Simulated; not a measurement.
Dissociation curve of BH, singlet.

RCCSD(T) = CCSD(T) on RHF/aug-cc-pVQZ, frozen core run with an electronic-structure code; RCCSD = CCSD on RHF/aug-cc-pVQZ, frozen core; NEVPT4(SD) = FIC NEVPT4(SD) on CASSCF(4,5)/aug-cc-pVQZ, frozen core.

Total energies in hartree (comparable only within one method and basis):

```
R / Å   RCCSD(T)      RCCSD  NEVPT4(SD)
-----  ---------  ---------  ----------
0.99   -25.20299  -25.20088   -25.20058
1.05   -25.21903  -25.21690   -25.21662
1.13   -25.23089  -25.22872   -25.22848
1.18   -25.23426  -25.23206   -25.23185
1.22   -25.23528  -25.23305   -25.23287
1.24   -25.23533  -25.23308   -25.23292
1.27   -25.23490  -25.23263   -25.23250
1.32   -25.23309  -25.23078   -25.23070
1.38   -25.22950  -25.22712   -25.22712
1.44   -25.22480  -25.22235   -25.22243
1.53   -25.21640  -25.21383   -25.21407
1.66   -25.20288  -25.20008   -25.20064
1.89   -25.17877  -25.17542   -25.17673
2.08   -25.16081  -25.15684   -25.15896
2.20   -25.15082  -25.14634   -25.14907
2.48   -25.13207  -25.12589   -25.13035
2.73   -25.12085  -25.11233   -25.11863
3.02           —          —   -25.11004
3.39           —          —   -25.10448
```

A dash means that the run gave no value there, or that the column was ended at a point which the program doubted or which failed a test of continuity chosen for this set; such a test can also cut sound points.

The T1 diagnostic of CCSD on the restricted reference of RCCSD(T), RCCSD exceeds 0.045 at 2.48 to 4.96 Å.
